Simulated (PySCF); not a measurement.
Gas-phase reaction: Br2 + 4 GaCl ⇌ 2 GaBr + 2 GaCl2

Energies from PySCF, thermal terms from the rigid-rotor harmonic-oscillator model, ideal gas at 1 bar. † marks an energy on the PBE0/def2-TZVP geometry and frequencies. MP2 and CCSD(T) freeze the core. Open shells (unrestricted): GaCl2 (multiplicity 2); the rest are closed-shell singlets. Br, Ga: all electrons, no relativistic terms. GaCl2: computed as isolated molecules; such fragments, hydroxides, amides, oligomers or adducts are transient or little studied in the gas. MP2 isn't extrapolated to the basis-set limit. CCSD(T) isn't extrapolated to the basis-set limit.

```json
[
 {"level": "BLYP/def2-TZVP†", "ΔH°(298 K), kJ": "___"},
 {"level": "CCSD(T)/def2-SVP†", "ΔH°(298 K), kJ": "___"},
 {"level": "HF/def2-TZVP†", "ΔH°(298 K), kJ": "-198"},
 {"level": "MP2/def2-SVP†", "ΔH°(298 K), kJ": "___"},
 {"level": "MP2/def2-TZVPP†", "ΔH°(298 K), kJ": "-163"},
 {"level": "LDA/def2-TZVP†", "ΔH°(298 K), kJ": "-130"}
]
```

Q: Some entries are withheld; supply them.

A: 
- BLYP/def2-TZVP†, ΔH°(298 K), kJ: -64
- CCSD(T)/def2-SVP†, ΔH°(298 K), kJ: -147
- MP2/def2-SVP†, ΔH°(298 K), kJ: -190
